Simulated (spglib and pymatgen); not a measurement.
Space group P6₃/mmc (No. 194); a = b = 5.903 Å, c = 4.774 Å, α = β = 90.00°, γ = 120.00°

```tsv
atom	site	symmetry	x	y	z
Ti	6h	mm2	0.1652	0.3304	0.2500
In	2d	-6m2	0.6667	0.3333	0.2500
```

The cell is strained by -3 % along [001]; perpendicular directions and fractional coordinates are kept.

Question: What space group results, and how do the sites split?

Answer: Hexagonal, point group 6/mmm (order 24, from 24), Pearson symbol hP8. (No energy is implied.) Sites in one of the equivalent settings:

Space group P6₃/mmc (No. 194); a = b = 5.9029 Å, c = 4.6307 Å, α = β = 90.00°, γ = 120.00°

```json
[
 {"atom": "Ti", "site": "6h", "symmetry": "mm2", "x": "0.1652", "y": "0.3304", "z": "0.2500"},
 {"atom": "In", "site": "2d", "symmetry": "-6m2", "x": "0.6667", "y": "0.3333", "z": "0.2500"}
]
```

The structure is the DFT-relaxed one (GGA, GGA+U or r2SCAN) of Materials Project entry mp-866046. By spglib and pymatgen, symprec 0.01 Å.
